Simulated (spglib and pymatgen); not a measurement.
## Rb₂PdI₆ in Pnma

Space group Pnma (No. 62); a = 8.117 Å, b = 12.382 Å, c = 14.611 Å, α = β = γ = 90.00°

```tsv
atom	site	symmetry	x	y	z
Rb	8d	1	0.2096	0.5132	0.3606
Pd	4c	.m.	0.2349	0.7500	0.0991
I	4c	.m.	0.4483	0.2500	0.4148
I	4c	.m.	0.4902	0.2500	0.2196
I	4c	.m.	0.0204	0.7500	0.4946
I	4c	.m.	0.0258	0.2500	0.7933
I	8d	1	0.2347	0.5349	0.1056
```

### Question
How many optical modes are there at Γ, of which symmetry, and which show in IR and Raman spectra?

### Answer
Point group mmm, 36 atoms in the primitive cell, 108 modes. Γ = 16Ag + 11B1g + 16B2g + 11B3g + 11Au + 16B1u + 11B2u + 16B3u. Acoustic: B1u + B2u + B3u. IR active: 15B1u + 10B2u + 15B3u. Raman active: 16Ag + 11B1g + 16B2g + 11B3g. Silent: 11Au. (Labels as in phonopy's character tables, standard setting.)

### Question
Which tensor components does the point group allow?

### Answer
Point group: mmm
Centre of inversion: yes
Chiral (Sohncke) group: no
Spontaneous polarisation: forbidden
Dielectric tensor: 3 independent; non-zero ε11, ε22, ε33
Piezoelectric tensor: all zero
Elastic tensor: 9 independent; non-zero C11, C12, C13, C22, C23, C33, C44, C55, C66

(Cartesian frame: a along x, b in the xy plane; Voigt indices.)

Coordinates from mp-29936 of the Materials Project (computed, not measured). By spglib and pymatgen, symprec 0.01 Å.
